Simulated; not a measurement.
A self-consistent single point of CdSe (P3m1, 4 atoms in the cell) with the unnamed code.

Method of the run: PBEsol, harder PAW files (source: dft) made with PBE (plane waves; the unnamed code).

```yaml
crystal:
  lattice:
    - [2.14355, -3.71274, 0.00000]
    - [2.14355, 3.71274, 0.00000]
    - [0.00000, 0.00000, 6.98897]
  atoms:
    - { symbol: Cd, position: [0.66667, 0.33333, 0.50715] }
    - { symbol: Cd, position: [0.33333, 0.66667, 0.00000] }
    - { symbol: Se, position: [0.66667, 0.33333, 0.87600] }
    - { symbol: Se, position: [0.33333, 0.66667, 0.37600] }
```

Reference input (self-consistent single point, DFT, PBEsol, plane waves, default PAW files made with PBE): basis.ecutwfc = 420 eV; kpoints.mp_grid.grid = 6 6 3; hamiltonian.xc = pbesol; hamiltonian.pseudopotentials = {kind: paw} (the program's default PAW files); scf.occupations.method = fermi_dirac; scf.occupations.width = 0.05 eV. This run's input differs from it in these lines:

Input for the unnamed code:
```diff
@@ -11,3 +11,3 @@
 basis:
-  ecutwfc: 420.0
+  ecutwfc: 695.0
 kpoints:
@@ -19,2 +19,3 @@
     kind: paw
+    source: dft
 scf:
```

Output (repeated stretches shortened):

```
SCF iter   1: F=—  HF=-27223.001163 eV  |F-HF|=—  |Δ(HF+E_count)|=         —  Δρ=5.58e-2  dr2=3.57e0  ethr=3.10e-3  ⟨swp⟩=6.1  Hψ=2648  notcnv=0  defer=1
all-band conjugate gradients solve this SCF's bands
preconditioner: auto → Resta (q_TF=auto, 2.537 Å⁻¹)
SCF iter   2: F=—  HF=-27221.785827 eV  |F-HF|=—  |Δ(HF+E_count)|=    1.22e0  Δρ=1.78e-2  dr2=2.73e-1  ethr=3.10e-3  ⟨swp⟩=2.9  Hψ=1560  notcnv=0  defer=52
   [... lines left out ...]
SCF iter   6: F=—  HF=-27221.684558 eV  |F-HF|=—  |Δ(HF+E_count)|=   2.12e-4  Δρ=2.07e-4  dr2=6.79e-5  ethr=5.05e-7  ⟨swp⟩=2.0  Hψ=1173  notcnv=0  defer=52
SCF iter   7: F=—  HF=-27221.684966 eV  |F-HF|=—  |Δ(HF+E_count)|=   4.08e-4  Δρ=4.76e-5  dr2=1.93e-6  ethr=9.43e-8  ⟨swp⟩=2.0  Hψ=1003  notcnv=0  defer=52
SCF iter   8: F=—  HF=-27221.684970 eV  |F-HF|=—  |Δ(HF+E_count)|=   4.18e-6  Δρ=8.71e-6  dr2=1.20e-7  ethr=2.68e-9  ⟨swp⟩=2.0  Hψ=1224  notcnv=0  defer=52
SCF iter   9: F=-27221.684971 eV  HF=-27221.684971 eV  |F-HF|=1.57e-8  |Δ(HF+E_count)|=   2.66e-7  Δρ=4.62e-6  dr2=2.80e-8  ethr=1.39e-10  ⟨swp⟩=9.9  Hψ=3350  notcnv=0
SCF 1 converged in 9 iterations: F = -27221.684971 eV  dr2 = 2.80e-8
Free energy (F): -27221.684971 eV
Internal energy: -27221.684889 eV  (E = F + TS)
E sigma→0 (E₀):  -27221.684930 eV
Entropy (-TS):   -0.000082 eV (-0.020 meV/atom)
Fermi energy:    8.125305 eV
--- Forces (eV/Å), atoms counted from 1 ---
  atom   1  Cd    -0.00000000     0.00000000    -0.33166824
  atom   2  Cd     0.00000000    -0.00000000     0.06921927
  atom   3  Se     0.00000000     0.00000000     0.20599951
  atom   4  Se     0.00000000    -0.00000000     0.05644179
--- Stress (GPa, compression-positive) ---
        0.358415      -0.000000       0.000000
       -0.000000       0.358415       0.000000
        0.000000      -0.000000       1.269272
  P = ⅓ Tr σ = 0.6620 GPa (6.620 kbar)
  The stress holds the Pulay correction. Without it, at fixed plane waves, as pw.x and ABINIT print it: P = 0.6548 GPa
```

The run converged in 9 iterations. Against the reference run the pressure hardly changes (0.65 to 0.66 GPa), the largest force hardly changes (0.331 to 0.332 eV/Å) and the gap on the mesh stays at 0.546 eV.

The starting cell has typed, rounded lattice constants, without a prior relaxation at this level. Its lattice was rescaled by up to half a per cent. One atom was moved a little off its site on purpose. The unnamed code's pressure includes its estimate of the finite-basis (Pulay) stress.
